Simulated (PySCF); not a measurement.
Gas-phase reaction: InCH₃ + H₂ + Cl₂ → InH₂Cl + CH₃Cl

Energies from PySCF, thermal terms from the rigid-rotor harmonic-oscillator model, ideal gas at 1 bar. † marks an energy on the PBE0/def2-TZVP geometry and frequencies; other levels use their own. MP2 freezes the core. All species are closed-shell singlets. In: scalar-relativistic def2 core potential, no spin-orbit coupling. InCH₃, InH₂Cl: computed as isolated molecules; such fragments, hydroxides, amides, oligomers or adducts are transient or little studied in the gas. MP2 isn't extrapolated to the basis-set limit.

```
level              ΔH°(298 K), kJ
-----------------  --------------
BLYP/def2-TZVP†              -207
HF/def2-TZVP†                 [?]
MP2/def2-SVP†                -291
MP2/def2-TZVPP†              -255
PBE/def2-SVP                  [?]
PBE/def2-TZVP†               -232
r2SCAN/def2-TZVP†             [?]
```

Problem. Fill in the missing entries.

Solution. 
- HF/def2-TZVP†, ΔH°(298 K), kJ: -294
- PBE/def2-SVP, ΔH°(298 K), kJ: -252
- r2SCAN/def2-TZVP†, ΔH°(298 K), kJ: -265
